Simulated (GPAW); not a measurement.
**1 ML Co on Pd(111), hcp site, 2 substrate layers: cost and accuracy of all numerical settings together**

Aim: see how far moments and order energies of 1 ML Co on Pd(111), hcp site, 2 substrate layers move with all numerical settings together, and what each rung costs.

Program: GPAW 26.7.0. Level of theory: revPBE; plane waves with GPAW's PAW setups, scalar-relativistic. Results are calculated unless marked as measured.

## (1) Starting point

The cell holds 3 atoms: 2 Pd and 1 Co. Its edges and angles: a = 2.753 Å, b = 2.753 Å, c = 18.339 Å, α = 90.0°, β = 90.0°, γ = 120.0°. pseudomorphic film on the substrate's lattice, hard-sphere layer spacings, unrelaxed, 14 A of vacuum. Vacuum lies along c.

## (2) Rung 1 (280 eV, mesh 6×6×1), start ferro +

Several settings change at once from rung to rung, from a quick look to a careful run; the headings and inputs name them.

order1.py

```python
import json
import numpy as np
from ase import Atoms
from ase.parallel import paropen, parprint
from gpaw import GPAW

atoms = Atoms(['Pd', 'Pd', 'Co'],
    cell=[[2.752767, 0.0, 0.0],
         [-1.376383, 2.383966, 0.0],
         [0.0, 0.0, 18.338553]],
    scaled_positions=[[0.0, 0.0, 0.38171],
         [0.666667, 0.333333, 0.504272],
         [0.0, 0.0, 0.61829]],
    pbc=True,
    magmoms=[0.0, 0.0, 2.0])
atoms.calc = GPAW(mode={'name': 'pw', 'ecut': 280},
    xc='revPBE',
    kpts={'size': (6, 6, 1), 'gamma': True},
    occupations={'name': 'fermi-dirac', 'width': 0.2},
    convergence={'density': 1e-05, 'energy': 1e-05},
    maxiter=200,
    mixer={'name': 'pulay', 'beta': 0.02, 'nmaxold': 5, 'weight': 1},
    symmetry={'tolerance': 1e-4},
    txt='order1.txt')
e = atoms.get_potential_energy(force_consistent=True)
res = {'free_energy': e, 'energy_sigma0': atoms.get_potential_energy(), 'fermi_energy': atoms.calc.get_fermi_level()}
res['moments'] = atoms.get_magnetic_moments().tolist()
res['total'] = atoms.get_magnetic_moment()
parprint('site moments (muB):', np.round(res['moments'], 3))
parprint(f"total moment: {res['total']:.3f} muB")
parprint(f'free energy: {e:.6f} eV')
atoms.calc.write('order1.gpw')
with paropen('results.json', 'w') as f:
    json.dump(res, f)
```

The run is started by

```console
OMP_NUM_THREADS=1 mpirun -n 4 gpaw python order1.py > order1.log
```

Numbers of over 12 decimals in the logs are rounded to 6 here.

What it wrote:

```text
site moments (muB): [0.085 0.297 2.02 ]
total moment: 2.358 muB
free energy: -12.269850 eV

--- order1.txt ---
Input parameters:
  mode=PW(ecut=280),
  convergence={'density': 1e-05, 'energy': 1e-05},
  kpts=MonkhorstPack(size=(6, 6, 1), gamma=True),
  maxiter=200,
  mixer=Pulay(name='pulay', nmaxold=5, beta=0.02, weight=1, sigma=0.015, g_ss=None),
  occupations=Occupations(name='fermi-dirac', width=0.2),
  symmetry=Symmetry(tolerance=0.0001),
  xc=XC(name='revPBE')

Diagonalizing LCAO Hamiltonian
Converting LCAO to pw mode

       Co

           Pd

       Pd

Atoms  # Å, Bohr magnetons
|   | symbol |        x |        y |         z |    initial magnetic moments |
|---|--------|----------|----------|-----------|-----------------------------|
| 0 |     Pd | 0.000000 | 0.000000 |  7.000009 | ( 0.0000,  0.0000,  0.0000) |
| 1 |     Pd | 1.376385 | 0.794655 |  9.247619 | ( 0.0000,  0.0000,  0.0000) |
| 2 |     Co | 0.000000 | 0.000000 | 11.338544 | ( 0.0000,  0.0000,  2.0000) |

Unit cell  # Å
| periodic |         x |        y |         z |   lengths |     angles |
|----------|-----------|----------|-----------|-----------|------------|
|      yes |  2.752767 | 0.000000 |  0.000000 |  2.752767 |  90.000000 |
|      yes | -1.376383 | 2.383966 |  0.000000 |  2.752767 |  90.000000 |
|      yes |  0.000000 | 0.000000 | 18.338553 | 18.338553 | 119.999993 |

Number of symmetries: 6

BZ-sampling:
  Number of BZ points: 36
  Number of IBZ points: 7

  Monkhorst-Pack size: [6, 6, 1]
  Monkhorst-Pack shift: [0.083333, 0.083333, 0.0]

Plane wave coefficients: 1296
Cutoff: 280.0 eV

Spin-components: 2 (collinear spins)
Bands:           30
Projectors:      18
Spin-degeneracy: 1
Datatype:        complex128

Parallelization:
  kpt:    4
  domain: 1
  band:   1

Density:
  Valence electrons: 41.0
  Components: 2
  Grid points: [12 12 72]
  Charge: 0.0  # |e|

Potential:
  Grid points: [12 12 72]

[... setups left out ...]
Reference energy: -312373.594672  # eV

eigensolver:
  PPCG
  Converge bands: occupied
  niter=2

density mixing:
  Pulay-Mixer
  Linear mixing parameters: 0.02
  Old densities: 5
  No metric

occupation numbers:
  Fermi-Dirac:
    width: 0.2000  # eV

poisson solver:
  ecut: 2240.0  # eV

xc functional:
  name: revPBE with 2 nearest neighbor stencil

convergence criteria:
- Maximum integral of absolute [dens]ity change: 1e-05 electrons / valence electron
- Maximum [total energy] change in last 3 cyles: 1e-05 eV / valence electron
- Maximum integral of absolute [eigenst]ate change: 4e-08 eV^2 / valence electron
maximum number of iterations: 200

SCF iterations
|iter     |      energy | eigst |  dens |  magmom |
|---------|-------------|-------|-------|---------|
|iter:   1|       0s |  -26.221233 | +0.08 |       |  +2.0017|
|iter:   2|       0s |  -15.889261 | -1.01 | -0.57 |  +1.9637|
|iter:   3|       1s |  -14.427444 | -1.25 | -0.71 |  +1.9177|
|iter:   4|       1s |  -13.313838 | -1.83 | -0.92 |  +1.9428|
|iter:   5|       1s |  -13.515835 | -1.19 | -0.98 |  +1.9317|
|iter:   6|       2s |  -13.516723 | -1.65 | -1.02 |  +1.9480|
|iter:   7|       2s |  -13.241498 | -1.49 | -1.08 |  +1.9591|
|iter:   8|       3s |  -12.090000 | -1.92 | -1.06 |  +1.9837|
|iter:   9|       3s |  -12.395878 | -2.63 | -1.45 |  +1.9770|
|iter:  10|       3s |  -12.204883 | -1.97 | -1.24 |  +1.9969|
[... 67 iterations left out ...]
|iter:  78|      27s |  -11.966302c| -7.99c| -4.73 |  +2.3578|
|iter:  79|      27s |  -11.966302c| -8.25c| -4.79 |  +2.3577|
|iter:  80|      28s |  -11.966302c| -9.32c| -4.84 |  +2.3577|
|iter:  81|      28s |  -11.966302c| -9.36c| -4.83 |  +2.3578|
|iter:  82|      28s |  -11.966303c| -9.03c| -4.84 |  +2.3578|
|iter:  83|      28s |  -11.966304c| -9.18c| -4.87 |  +2.3578|
|iter:  84|      29s |  -11.966306c| -8.98c| -4.90 |  +2.3578|
|iter:  85|      29s |  -11.966305c| -9.04c| -4.92 |  +2.3579|
|iter:  86|      29s |  -11.966308c| -8.25c| -4.92 |  +2.3579|
|iter:  87|      29s |  -11.966311c| -8.47c| -5.00c|  +2.3579|

Converged in 87 steps
Energy contributions relative to reference atoms: (reference = -312373.594672)

Energy contributions:
  Kinetic:           7.553460
  Coulomb:         -15.947407
  Zero:              0.860005
  External:          0.000000
  Xc:               -4.128831
  Entropy:          -0.607077
  Spinorbit:         0.000000
  ----------------------------
  Free energy:     -12.269850
  Extrapolated:    -11.966311

dipole moment: (-4.928919, -15.041229, 0.026780)  # |e|*Ang

Total magnetic moment: (0.000000, 0.000000, 2.357926)

Local magnetic moments
|        x |        y |        z |
|----------|----------|----------|
| 0.000000 | 0.000000 | 0.084932 |  # Pd   0
| 0.000000 | 0.000000 | 0.296623 |  # Pd   1
| 0.000000 | 0.000000 | 2.019768 |  # Co   2

Fermi level: 0.241
Eigenvalues  # (at kpt = [0.000, 0.000, 0.000])
| band index |      eig [eV] | occ [0-1] |      eig [eV] | occ [0-1] |
|------------|---------------|-----------|---------------|-----------|
|          0 |       -50.182 |     1.000 |       -49.885 |     1.000 |
|        ... |               |           |               |           |
|         15 |        -2.101 |     1.000 |        -1.216 |     0.999 |
|         16 |        -2.101 |     1.000 |        -0.825 |     0.995 |
|         17 |        -1.652 |     1.000 |        -0.289 |     0.934 |
|         18 |        -1.652 |     1.000 |        -0.289 |     0.934 |
|         19 |        -0.953 |     0.997 |         0.040 |     0.732 |
|         20 |        -0.953 |     0.997 |         0.081 |     0.690 |
|         21 |        -0.234 |     0.915 |         0.081 |     0.690 |
|         22 |        -0.196 |     0.899 |         0.714 |     0.086 |
|         23 |        -0.196 |     0.899 |         0.714 |     0.086 |
|         24 |         1.394 |     0.003 |         1.408 |     0.003 |
|         25 |         4.517 |     0.000 |         4.536 |     0.000 |
|         26 |         5.297 |     0.000 |         5.307 |     0.000 |
|         27 |         6.188 |     0.000 |         6.258 |     0.000 |
|         28 |         8.344 |     0.000 |         8.391 |     0.000 |
|         29 |         9.307 |     0.000 |         9.403 |     0.000 |

No gap
No difference between direct/indirect transitions
```

Elapsed: 35 s, on 4 MPI ranks of Intel Xeon Platinum 8259CL at 2.50GHz (Skylake/Cascade Lake), shared host; peak memory 0.69 GiB.

Spin moment in the augmentation sphere by atom:

| atom | spin moment in the augmentation sphere (μB) |
| --- | --- |
| Pd1 | 0.08 |
| Pd2 | 0.30 |
| Co3 | 2.02 |

Read from the output:

```
magnetization : 2.358 μB
final state   : ferromagnetic
```

After 87 cycles the largest moment stands at 2.02 μB.

## (3) Rung 1 (280 eV, mesh 6×3×1), start antiferro q=(0,1/2,0) +-

The second start gives the energy difference between the two end states, the quantity that is followed up the ladder. Its q is in fractions of the reciprocal vectors of the first run's cell.

order2.py

```python
import json
import numpy as np
from ase import Atoms
from ase.parallel import paropen, parprint
from gpaw import GPAW

atoms = Atoms(['Pd', 'Pd', 'Pd', 'Pd', 'Co', 'Co'],
    cell=[[2.752767, 0.0, 0.0],
         [-2.752766, 4.767932, 0.0],
         [0.0, 0.0, 18.338553]],
    scaled_positions=[[0.0, 0.0, 0.38171],
         [0.0, 0.5, 0.38171],
         [0.666667, 0.1666665, 0.504272],
         [0.666667, 0.6666665, 0.504272],
         [0.0, 0.0, 0.61829],
         [0.0, 0.5, 0.61829]],
    pbc=True,
    magmoms=[0.0, 0.0, 0.0, 0.0, 2.0, -2.0])
atoms.calc = GPAW(mode={'name': 'pw', 'ecut': 280},
    xc='revPBE',
    kpts={'size': (6, 3, 1), 'gamma': True},
    occupations={'name': 'fermi-dirac', 'width': 0.2},
    convergence={'density': 1e-05, 'energy': 1e-05},
    maxiter=200,
    mixer={'name': 'pulay', 'beta': 0.02, 'nmaxold': 5, 'weight': 1},
    symmetry={'tolerance': 1e-4},
    txt='order2.txt')
e = atoms.get_potential_energy(force_consistent=True)
res = {'free_energy': e, 'energy_sigma0': atoms.get_potential_energy(), 'fermi_energy': atoms.calc.get_fermi_level()}
res['moments'] = atoms.get_magnetic_moments().tolist()
res['total'] = atoms.get_magnetic_moment()
parprint('site moments (muB):', np.round(res['moments'], 3))
parprint(f"total moment: {res['total']:.3f} muB")
parprint(f'free energy: {e:.6f} eV')
atoms.calc.write('order2.gpw')
with paropen('results.json', 'w') as f:
    json.dump(res, f)
```

The run is started by

```console
OMP_NUM_THREADS=1 mpirun -n 4 gpaw python order2.py > order2.log
```

What it wrote:

```text
site moments (muB): [ 0.008 -0.008  0.057 -0.057  1.84  -1.84 ]
total moment: -0.000 muB
free energy: -24.214033 eV

--- order2.txt ---
Input parameters:
  mode=PW(ecut=280),
  convergence={'density': 1e-05, 'energy': 1e-05},
  kpts=MonkhorstPack(size=(6, 3, 1), gamma=True),
  maxiter=200,
  mixer=Pulay(name='pulay', nmaxold=5, beta=0.02, weight=1, sigma=0.015, g_ss=None),
  occupations=Occupations(name='fermi-dirac', width=0.2),
  symmetry=Symmetry(tolerance=0.0001),
  xc=XC(name='revPBE')

Diagonalizing LCAO Hamiltonian
Converting LCAO to pw mode

        Co
           Co
            Pd
               Pd

        Pd
           Pd

Atoms  # Å, Bohr magnetons
|   | symbol |         x |        y |         z |    initial magnetic moments |
|---|--------|-----------|----------|-----------|-----------------------------|
| 0 |     Pd |  0.000000 | 0.000000 |  7.000009 | ( 0.0000,  0.0000,  0.0000) |
| 1 |     Pd | -1.376383 | 2.383966 |  7.000009 | ( 0.0000,  0.0000,  0.0000) |
| 2 |     Pd |  1.376385 | 0.794655 |  9.247619 | ( 0.0000,  0.0000,  0.0000) |
| 3 |     Pd |  0.000002 | 3.178621 |  9.247619 | ( 0.0000,  0.0000,  0.0000) |
| 4 |     Co |  0.000000 | 0.000000 | 11.338544 | ( 0.0000,  0.0000,  2.0000) |
| 5 |     Co | -1.376383 | 2.383966 | 11.338544 | ( 0.0000,  0.0000, -2.0000) |

Number of symmetries: 1

BZ-sampling:
  Number of BZ points: 18
  Number of IBZ points: 10

  Monkhorst-Pack size: [6, 3, 1]
  Monkhorst-Pack shift: [0.083333, 0.0, 0.0]

Plane wave coefficients: 2569
Cutoff: 280.0 eV

Spin-components: 2 (collinear spins)
Bands:           54
Projectors:      36
Spin-degeneracy: 1
[...]
Converged in 120 steps
Energy contributions relative to reference atoms: (reference = -624747.189345)

Energy contributions:
  Kinetic:          16.246324
  Coulomb:         -32.760409
  Zero:              1.717330
  External:          0.000000
  Xc:               -7.948587
  Entropy:          -1.468691
  Spinorbit:         0.000000
  ----------------------------
  Free energy:     -24.214033
  Extrapolated:    -23.479687

dipole moment: (-9.858527, -30.074043, 0.059464)  # |e|*Ang

Total magnetic moment: (0.000000, 0.000000, -0.000000)

Local magnetic moments
|        x |        y |         z |
|----------|----------|-----------|
| 0.000000 | 0.000000 |  0.008037 |  # Pd   0
| 0.000000 | 0.000000 | -0.008037 |  # Pd   1
| 0.000000 | 0.000000 |  0.056890 |  # Pd   2
| 0.000000 | 0.000000 | -0.056890 |  # Pd   3
| 0.000000 | 0.000000 |  1.839602 |  # Co   4
| 0.000000 | 0.000000 | -1.839602 |  # Co   5

Fermi level: 0.252
Eigenvalues  # (at kpt = [0.000, 0.000, 0.000])
| band index |      eig [eV] | occ [0-1] |      eig [eV] | occ [0-1] |
|------------|---------------|-----------|---------------|-----------|
|          0 |       -50.069 |     1.000 |       -50.069 |     1.000 |
|        ... |               |           |               |           |
|         32 |        -0.974 |     0.998 |        -0.974 |     0.998 |
|         33 |        -0.811 |     0.995 |        -0.811 |     0.995 |
|         34 |        -0.610 |     0.987 |        -0.610 |     0.987 |
|         35 |        -0.404 |     0.964 |        -0.404 |     0.964 |
[...]
|         45 |         1.415 |     0.003 |         1.415 |     0.003 |
|         46 |         1.891 |     0.000 |         1.891 |     0.000 |
|         47 |         2.538 |     0.000 |         2.538 |     0.000 |
|        ... |               |           |               |           |
|         53 |         7.597 |     0.000 |         7.597 |     0.000 |

No gap
No difference between direct/indirect transitions
```

Elapsed: 2.6 min, on 4 MPI ranks; peak memory 0.85 GiB.

Spin moment in the augmentation sphere by atom:

| atom | spin moment in the augmentation sphere (μB) |
| --- | --- |
| Pd1 | 0.01 |
| Pd2 | -0.01 |
| Pd3 | 0.06 |
| Pd4 | -0.06 |
| Co5 | 1.84 |
| Co6 | -1.84 |

This step gave:

- magnetization: 0 μB
- final state: antiferromagnetic

This start lies +162.8 meV a seeded atom from the first; its largest moment is 1.84 μB.

## (4) Rung 2 (380 eV, mesh 8×8×1), start ferro +

order1.py is the script of step 2 with these lines changed:

```diff
@@ -15,6 +15,6 @@
     magmoms=[0.0, 0.0, 2.0])
-atoms.calc = GPAW(mode={'name': 'pw', 'ecut': 280},
+atoms.calc = GPAW(mode={'name': 'pw', 'ecut': 380},
     xc='revPBE',
-    kpts={'size': (6, 6, 1), 'gamma': True},
-    occupations={'name': 'fermi-dirac', 'width': 0.2},
+    kpts={'size': (8, 8, 1), 'gamma': True},
+    occupations={'name': 'fermi-dirac', 'width': 0.15},
     convergence={'density': 1e-05, 'energy': 1e-05},
```

The run is started by

```console
OMP_NUM_THREADS=1 mpirun -n 4 gpaw python order1.py > order1.log
```

What it wrote:

```text
site moments (muB): [0.127 0.359 2.055]
total moment: 2.476 muB
free energy: -12.803873 eV

--- order1.txt ---
Input parameters:
  mode=PW(ecut=380),
  convergence={'density': 1e-05, 'energy': 1e-05},
  kpts=MonkhorstPack(size=(8, 8, 1), gamma=True),
  maxiter=200,
  mixer=Pulay(name='pulay', nmaxold=5, beta=0.02, weight=1, sigma=0.015, g_ss=None),
  occupations=Occupations(name='fermi-dirac', width=0.15),
[...]
|         17 |        -1.693 |     1.000 |        -0.280 |     0.970 |
|         18 |        -1.693 |     1.000 |        -0.280 |     0.970 |
[...]
|         26 |         5.327 |     0.000 |         5.316 |     0.000 |
|         27 |         6.246 |     0.000 |         6.305 |     0.000 |
|         28 |         8.395 |     0.000 |         8.421 |     0.000 |
|         29 |         9.334 |     0.000 |         9.418 |     0.000 |

No gap
No difference between direct/indirect transitions

[key lines of the parts left out:]
Free energy:     -12.803873
Converged in 80 steps
dipole moment: (-4.953459, -15.019918, 0.024951)  # |e|*Ang
Fermi level: 0.242
```

Run time: 49 s. Hardware: 4 MPI ranks; peak memory 0.76 GiB; 3.2 min of CPU time.

Read from the output:

```yaml
magnetization: 2.476 μB
final_state: ferromagnetic
largest_moment: 2.055 μB
```

The largest moment moves by +0.04 μB from rung 1, at 1.4 times its CPU time.

## (5) Rung 2 (380 eV, mesh 8×4×1), start antiferro q=(0,1/2,0) +-

order2.py is the script of step 3 with these lines changed:

```diff
@@ -18,6 +18,6 @@
     magmoms=[0.0, 0.0, 0.0, 0.0, 2.0, -2.0])
-atoms.calc = GPAW(mode={'name': 'pw', 'ecut': 280},
+atoms.calc = GPAW(mode={'name': 'pw', 'ecut': 380},
     xc='revPBE',
-    kpts={'size': (6, 3, 1), 'gamma': True},
-    occupations={'name': 'fermi-dirac', 'width': 0.2},
+    kpts={'size': (8, 4, 1), 'gamma': True},
+    occupations={'name': 'fermi-dirac', 'width': 0.15},
     convergence={'density': 1e-05, 'energy': 1e-05},
```

The run is started by

```console
OMP_NUM_THREADS=1 mpirun -n 4 gpaw python order2.py > order2.log
```

What it wrote:

```text
site moments (muB): [ 0.014 -0.014  0.065 -0.065  1.871 -1.871]
total moment: -0.000 muB
free energy: -25.199861 eV

--- order2.txt ---
Input parameters:
  mode=PW(ecut=380),
  convergence={'density': 1e-05, 'energy': 1e-05},
  kpts=MonkhorstPack(size=(8, 4, 1), gamma=True),
  maxiter=200,
  mixer=Pulay(name='pulay', nmaxold=5, beta=0.02, weight=1, sigma=0.015, g_ss=None),
[...]
|         36 |        -0.277 |     0.973 |        -0.277 |     0.973 |
[...]
|         46 |         1.903 |     0.000 |         1.903 |     0.000 |
|         47 |         2.550 |     0.000 |         2.550 |     0.000 |
|         48 |         3.976 |     0.000 |         3.976 |     0.000 |
|        ... |               |           |               |           |
|         53 |         7.604 |     0.000 |         7.604 |     0.000 |

No gap
No difference between direct/indirect transitions


[key lines of the parts left out:]
Free energy:     -25.199861
Converged in 152 steps
dipole moment: (-9.906785, -30.036403, 0.064920)  # |e|*Ang
Fermi level: 0.262
```

Wall time 6.7 min (4 MPI ranks); peak memory 1 GiB.

This step gave:

- magnetization: 0 μB
- final state: antiferromagnetic
- largest moment: 1.871 μB

This start lies +203.9 meV a seeded atom from the first, a change of +41.1 meV since rung 1; its largest moment is 1.87 μB.

## (6) Rung 3 (500 eV, mesh 10×10×1), start ferro +

order1.py is the script of step 4 with these lines changed:

```diff
@@ -15,6 +15,6 @@
     magmoms=[0.0, 0.0, 2.0])
-atoms.calc = GPAW(mode={'name': 'pw', 'ecut': 380},
+atoms.calc = GPAW(mode={'name': 'pw', 'ecut': 500},
     xc='revPBE',
-    kpts={'size': (8, 8, 1), 'gamma': True},
-    occupations={'name': 'fermi-dirac', 'width': 0.15},
+    kpts={'size': (10, 10, 1), 'gamma': True},
+    occupations={'name': 'fermi-dirac', 'width': 0.1},
     convergence={'density': 1e-05, 'energy': 1e-05},
```

The run is started by

```console
OMP_NUM_THREADS=1 mpirun -n 4 gpaw python order1.py > order1.log
```

What it wrote:

```text
site moments (muB): [0.191 0.391 2.084]
total moment: 2.607 muB
free energy: -13.107527 eV

--- order1.txt ---
Input parameters:
  mode=PW(ecut=500),
  convergence={'density': 1e-05, 'energy': 1e-05},
  kpts=MonkhorstPack(size=(10, 10, 1), gamma=True),
  maxiter=200,
  mixer=Pulay(name='pulay', nmaxold=5, beta=0.02, weight=1, sigma=0.015, g_ss=None),
  occupations=Occupations(name='fermi-dirac', width=0.1),
[...]
|         17 |        -1.785 |     1.000 |        -0.291 |     0.993 |
|         18 |        -1.785 |     1.000 |        -0.291 |     0.993 |
[...]
|         26 |         5.356 |     0.000 |         5.349 |     0.000 |
|         27 |         6.334 |     0.000 |         6.392 |     0.000 |
|         28 |         8.449 |     0.000 |         8.471 |     0.000 |
|         29 |         9.360 |     0.000 |         9.454 |     0.000 |

No gap
No difference between direct/indirect transitions

[key lines of the parts left out:]
Free energy:     -13.107527
Converged in 75 steps
dipole moment: (-4.961416, -15.015172, 0.027449)  # |e|*Ang
Fermi level: 0.198
```

Elapsed: 72 s, on 4 MPI ranks; peak memory 0.84 GiB; 4.8 min of CPU time.

Numbers from this step:

```
magnetization  : 2.607 μB
final state    : ferromagnetic
largest moment : 2.084 μB
```

The largest moment moves by +0.03 μB from rung 2, at 1.5 times its CPU time.

[end of part 1 of 2]

[Logs and program files are shortened in this print: banners, set-up blocks, solver, clock and traceback lines can be left out without a mark of their own.]

[Logs are printed without paths, hosts, clocks, repeated set-up lines and the standing remarks that a program may print on its own settings, such as how far it seeks lower states.]

[Hosts, paths, dates, database ids (printed as entryN), source tags and the programs' standing remarks are cut or masked in the printed files.]

[Where a cell is said to come from a database of computed structures, the database is the Materials Project.]
